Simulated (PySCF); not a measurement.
Computed with PBE-D3(BJ)/def2-TZVP // r2SCAN-D4/def2-TZVP (PySCF 2.14.0). All species are isolated molecules in the gas phase. 

Reference species (SMILES): `F[Si](F)[GeH3]` (neutral, multiplicity 2).

```yaml
highest_occupied_spin_orbital: -5.23 eV
dipole_moment: 1.52 D
```

Changed species: `[AlH2]` (radical fragment; the reference has radical fragment).

Predict the effect on the highest occupied spin orbital and dipole moment.

the highest occupied spin orbital goes up by 0.59 eV, to -4.64 eV; the dipole moment decreases by 1.13 D, to 0.39 D.
